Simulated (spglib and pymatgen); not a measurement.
Space group Pm-3m (No. 221); a = b = c = 3.8289 Å, α = β = γ = 90.00°

```csv
atom,site,symmetry,x,y,z
Mn,3c,4/mm.m,0.0000,0.5000,0.5000
Cu,1a,m-3m,0.0000,0.0000,0.0000
N,1b,m-3m,0.5000,0.5000,0.5000
```

### Question
What layers does a cut along (001) meet, and what is the surface unit cell?

### Answer
Surface mesh 3.829 Å × 3.829 Å, angle 90.0°, area 14.66 Å². The stacking repeats (up to a lateral shift) every 3.829 Å. Layers (atoms within 0.1 Å grouped), per mesh:

| layer | height (Å) | atoms | gap to next (Å) |
|---|---|---|---|
| 1 | 0.00 | Cu Mn | 1.91 |
| 2 | 1.91 | Mn2 N | 1.91 |

Coordinates from mp-510380 of the Materials Project (computed, not measured). Analysis: spglib and pymatgen, 0.01 Å.
